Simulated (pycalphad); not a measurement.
Computed with pycalphad from the COST 507 light-alloy database (1999), at 1 atm. No gas phase is included, though pure Al would boil below 2777 °C. These are 1990s assessments: newer ones move some temperatures and phases. Diffusion is slow at the low end, where real alloys seldom reach equilibrium.

Molar enthalpy of Ta-23.1Al (at.%) in equilibrium (SER reference):

| T (°C) | H (kJ/mol) | phases |
|---|---|---|
| 2777 | 96.59 | liquid |
| 2677 | 92.66 | liquid |
| 2577 | 88.75 | liquid |
| 2377 | 75.79 | liquid + bcc |
| 2177 | 63.87 | liquid + bcc |
| 1977 | 39.33 | SIGMA + bcc |
| 1877 | 35.88 | SIGMA + bcc |
| 1777 | 32.52 | SIGMA + bcc |
| 1577 | 26.03 | SIGMA + bcc |
| 1377 | 19.75 | SIGMA + bcc |
| 1177 | 13.61 | SIGMA + bcc |
| 977 | 7.59 | SIGMA + bcc |
| 777 | 1.67 | SIGMA + bcc |
| 577 | -4.17 | SIGMA + bcc |
| 377 | -9.75 | SIGMA + bcc |

Cooling from 2577 °C to 1977 °C, across the freezing range, releases 49.4 kJ/mol, or 340 J/g. The slope is 39 J/(mol K) in the liquid and 35 J/(mol K) just below the solidus, where it includes any heat of precipitation. Liquidus 2517 °C, solidus 1997 °C. Changes were sought between steps of 100 K, so a narrower field can be missed.

Database names, with the compositions (at.%) that they take in these runs: SIGMA: Ta 72 Al 27.
